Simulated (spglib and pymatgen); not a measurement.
**Dy5Ga3: one structure**

```
Dy5Ga3
1.0
   -3.80329     3.80329     7.03048
    3.80329    -3.80329     7.03048
    3.80329     3.80329    -7.03048
Dy Ga
10 6
Direct
  0.50000   0.50000   0.00000
  0.00000   0.00000   0.00000
  0.31729   0.81729   0.83990
  0.68271   0.18271   0.16010
  0.81729   0.97739   0.50000
  0.18271   0.02261   0.50000
  0.97739   0.47739   0.16010
  0.02261   0.52261   0.83990
  0.47739   0.31729   0.50000
  0.52261   0.68271   0.50000
  0.75000   0.75000   0.00000
  0.25000   0.25000   0.00000
  0.37875   0.87875   0.25750
  0.62125   0.12125   0.74250
  0.87875   0.62125   0.50000
  0.12125   0.37875   0.50000
```

Give the reciprocal lattice vectors (with 2π) and the volume of the Brillouin zone.

rows in 1/Å:
```
0.0000  0.8260  0.4469
0.8260  0.0000  0.4469
0.8260  0.8260  0.0000
```

Zone volume 0.6098 Å⁻³.

How many irreducible k-points remain of a Γ-centred 8×8×8 mesh, with time reversal?

59 of 512.

Structure: Materials Project mp-542342, relaxed with DFT. Analysis: spglib and pymatgen, 0.01 Å.
